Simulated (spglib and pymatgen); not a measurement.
A powder of Cs$_{3}$Cr$_{2}$I$_{9}$ is trigonal.

Simulated powder pattern, Cu Kα, λ = 1.54184 Å (kinematic, ideal powder, no thermal factors, no anomalous dispersion; the 18 strongest lines at most, above 1 %, up to 2θ = 90°):

```csv
2θ (°),I/Imax (%)
11.08,5.5
12.66,5.3
18.23,3.3
25.14,24
25.47,17
28.46,100
36.09,21
44.89,22
46.40,19
52.14,18
54.02,15
58.90,4.7
66.54,6.1
70.76,6.4
72.78,12
77.00,4.0
83.89,6.3
88.25,3.8
```

Index the lines and give the lattice centring and cell parameters.

Centring R, a = b = 13.989 Å, c = 21.253 Å, α = β = 90.00°, γ = 120.00°. Lines: 11.08° (0 1 -1 2), 12.66° (1 1 -2 0), 18.23° (1 0 -1 4), 25.14° (0006), 25.47° (2 2 -4 0), 28.46° (2 2 -4 3), 36.09° (2 2 -4 6), 44.89° (6 0 -6 0), 46.40° (2 2 -4 9), 52.14° (6 0 -6 6)+(0 6 -6 6), 54.02° (4 4 -8 3), 58.90° (4 4 -8 6), 66.54° (4 4 -8 9), 70.76° (6 0 -6 12)+(0 6 -6 12), 72.78° (8 2 -10 3)+(2 8 -10 3), 77.00° (8 2 -10 6)+(2 8 -10 6), 83.89° (8 2 -10 9)+(2 8 -10 9), 88.25° (6 6 -12 6). The structure behind the pattern has space group R-3c, hexagonal axes (No. 167); the lines alone need not fix it.

Structure: Materials Project mp-541738, relaxed with DFT. By spglib and pymatgen, symprec 0.01 Å.
